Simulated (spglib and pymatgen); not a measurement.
The cell below is in an arbitrary setting: basis, origin, orientation and order of atoms are not standard.

```yaml
crystal:
  lattice:
    - [9.46772, -1.49104, 0.86630]
    - [-5.17794, -5.36003, -6.08855]
    - [0.75220, -2.93276, -13.26861]
  atoms:
    - { symbol: Ho, position: [0.32818, 0.64536, 0.76917] }
    - { symbol: Ho, position: [0.63550, 0.63462, 0.92820] }
    - { symbol: Ho, position: [0.13550, 0.26000, 0.17999] }
    - { symbol: Ho, position: [0.01012, 0.63462, 0.92820] }
    - { symbol: Ho, position: [0.13550, 0.26000, 0.55103] }
    - { symbol: Ho, position: [0.26088, 0.88538, 0.30282] }
    - { symbol: Ho, position: [0.63550, 0.26000, 0.92820] }
    - { symbol: Ho, position: [0.63550, 0.26000, 0.30282] }
    - { symbol: Ho, position: [0.94282, 0.26000, 0.76917] }
    - { symbol: Ho, position: [0.63550, 0.88538, 0.30282] }
    - { symbol: Ho, position: [0.76446, 0.88896, 0.55103] }
    - { symbol: Ho, position: [0.32818, 0.26000, 0.76917] }
    - { symbol: Ho, position: [0.13550, 0.88896, 0.55103] }
    - { symbol: Ho, position: [0.94282, 0.87464, 0.15453] }
    - { symbol: Ho, position: [0.13550, 0.63104, 0.17999] }
    - { symbol: Ho, position: [0.50654, 0.63104, 0.17999] }
    - { symbol: Mg, position: [0.79396, 0.26000, 0.53628] }
    - { symbol: Mg, position: [0.47704, 0.94308, 0.85320] }
    - { symbol: Mg, position: [0.79396, 0.57692, 0.53628] }
    - { symbol: Mg, position: [0.47704, 0.26000, 0.53628] }
    - { symbol: Rh, position: [0.35206, 0.26000, 0.97379] }
    - { symbol: Rh, position: [0.91894, 0.26000, 0.97379] }
    - { symbol: Rh, position: [0.91894, 0.82688, 0.97379] }
    - { symbol: Rh, position: [0.35206, 0.69312, 0.54067] }
```

Question: What is the symmetry of this crystal? Give space group, standard cell and sites.

Answer: Cubic, point group -43m, Pearson symbol cF96; the primitive cell holds 24 atoms. Sites, in one of the equivalent choices of origin:

Space group F-43m (No. 216); a = 13.6097 Å, b = 13.6097 Å, c = 13.6097 Å, α = 90.00°, β = 90.00°, γ = 90.00°

```tsv
atom	site	symmetry	x	y	z
Ho	24g	2.mm	0.0627	0.2500	0.2500
Ho	24f	2.mm	0.0000	0.0000	0.1855
Ho	16e	.3m	0.5963	0.5963	0.5963
Mg	16e	.3m	0.8292	0.8292	0.8292
Rh	16e	.3m	0.3917	0.3917	0.3917
```

Coordinates from mp-1212304 of the Materials Project (computed, not measured). Worked out with spglib and pymatgen to 0.01 Å.
